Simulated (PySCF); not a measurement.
Gas-phase reaction: 2 SiH₃F + 3 SiCl₂ ⇌ SiCl₂F₂ + 4 SiHCl + 2 H

Computed with PySCF and rigid-rotor harmonic-oscillator thermochemistry at 1 bar. † marks an energy on the PBE0/def2-TZVP geometry and frequencies; other levels use their own. MP2 and CCSD(T) freeze the core. 6-31G* has spherical d functions here. Open shells (unrestricted): H (multiplicity 2); the rest are closed-shell singlets. B3LYP is the form with VWN-RPA correlation. SiHCl: computed as isolated molecules; such fragments, hydroxides, amides, oligomers or adducts are transient or little studied in the gas. MP2 isn't extrapolated to the basis-set limit; its ΔH°(298 K) is 717.5 kJ in def2-SVP and 744.9 kJ in def2-TZVPP. CCSD(T) isn't extrapolated to the basis-set limit; its ΔH°(298 K) is 717.3 kJ in def2-SVP and 738.4 kJ in def2-TZVPP. The harmonic model lacks anharmonicity and excited electronic states, which grow with temperature; levels with a mode under 35 cm⁻¹ are left out.

| level | ΔE electronic, kJ | ΔH°(298 K), kJ | ΔS°(298 K), J/K | ΔG°(1600 K), kJ |
|---|---|---|---|---|
| B3LYP/6-31G* | 791 | 743 | 235 | 334 |
| CCSD(T)/def2-SVP† | 763 | 717 | 235 | 308 |
| CCSD(T)/def2-TZVPP† | 785 | 738 | 235 | 329 |
| HF/6-31G* | 657 | 607 | 236 | 193 |
| HF/def2-TZVP† | 679 | 633 | 235 | 224 |
| MP2/def2-TZVPP† | 791 | 745 | 235 | 336 |
| PBE/def2-TZVP† | 792 | 746 | 235 | 337 |
| PBE0/def2-QZVP† | 794 | 748 | 235 | 338 |
| PBE0/def2-SVP† | 791 | 744 | 235 | 335 |
| PBE0/def2-TZVP | 791 | 745 | 235 | 336 |
| ωB97M-V/def2-TZVP† | 794 | 748 | 235 | 339 |
ΔH° is lowest at HF/6-31G* and highest at ωB97M-V/def2-TZVP†. No reference value is set beside these.
